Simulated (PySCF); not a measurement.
Gas-phase reaction: 2 N2 + 3 Cl2 + 3 Si2H6 ⇌ 4 SiH2ClNH2 + 2 SiHCl

Computed with PySCF and rigid-rotor harmonic-oscillator thermochemistry at 1 bar. † marks an energy on the PBE0/def2-TZVP geometry and frequencies; other levels use their own. MP2 and CCSD(T) freeze the core. All species are closed-shell singlets. B3LYP is the form with VWN-RPA correlation. SiH2ClNH2, SiHCl: computed as isolated molecules; such fragments, hydroxides, amides, oligomers or adducts are transient or little studied in the gas. MP2 isn't extrapolated to the basis-set limit; its ΔH°(298 K) is -996.2 kJ in def2-SVP and -1111.9 kJ in def2-TZVPP. CCSD(T) isn't extrapolated to the basis-set limit; its ΔH°(298 K) is -925.1 kJ in def2-SVP and -1032.7 kJ in def2-TZVPP. The harmonic model lacks anharmonicity and excited electronic states, which grow with temperature; levels with a mode under 35 cm⁻¹ are left out. Internal rotation in Si2H6, SiH2ClNH2 is treated as a harmonic vibration of one conformer, which makes the entropy rough.

| level | ΔE electronic, kJ | ΔH°(298 K), kJ | ΔS°(298 K), J/K | ΔG°(1600 K), kJ |
|---|---|---|---|---|
| B3LYP/def2-TZVP† | -1095 | -1016 | -194 | -692 |
| CCSD(T)/def2-SVP† | -1004 | -925 | -194 | -601 |
| MP2/def2-SVP† | -1075 | -996 | -194 | -672 |
| MP2/def2-TZVPP† | -1191 | -1112 | -194 | -788 |
| PBE/def2-SVP | -1048 | -972 | -201 | -635 |
| PBE/def2-TZVP† | -1071 | -992 | -194 | -667 |
| LDA/def2-TZVP† | -1238 | -1159 | -194 | -834 |
| ωB97M-V/def2-TZVP† | -1172 | -1093 | -194 | -769 |
ΔH° is lowest at LDA/def2-TZVP† and highest at CCSD(T)/def2-SVP†. No reference value is set beside these.
